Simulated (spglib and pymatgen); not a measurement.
A powder of NdMgSi2 is tetragonal.

Simulated powder pattern, Cu Kα, λ = 1.54184 Å (kinematic, ideal powder, no thermal factors, no anomalous dispersion; the 18 strongest lines at most, above 1 %, up to 2θ = 90°):

```
2θ (°)  I/Imax (%)
------  ----------
9.65            25
19.37           16
21.00           24
24.16           22
26.98           39
29.24           13
30.07           26
33.16          100
34.16           16
38.28           35
42.44           36
51.02           14
52.04           14
52.37           11
58.47           20
61.58           12
69.32           12
71.76           21
```

**Question.** What lattice and cell parameters give these lines?

**Answer.** Centring I, a = b = 4.2596 Å, c = 36.6546 Å, α = β = γ = 90.00°. Lines: 9.65° (004), 19.37° (008), 21.00° (101), 24.16° (105), 26.98° (107), 29.24° (0 0 12), 30.07° (112), 33.16° (116), 34.16° (1 0 11), 38.28° (1 0 13), 42.44° (200), 51.02° (217), 52.04° (1 0 19), 52.37° (2 0 12), 58.47° (2 1 13), 61.58° (220), 69.32° (2 1 19), 71.76° (316). The structure behind the pattern has space group I4₁/amd, origin choice 1 (No. 141); the lines alone need not fix it.

The structure is the DFT-relaxed one (GGA, GGA+U or r2SCAN) of Materials Project entry mp-568049. Analysis: spglib and pymatgen, 0.01 Å.
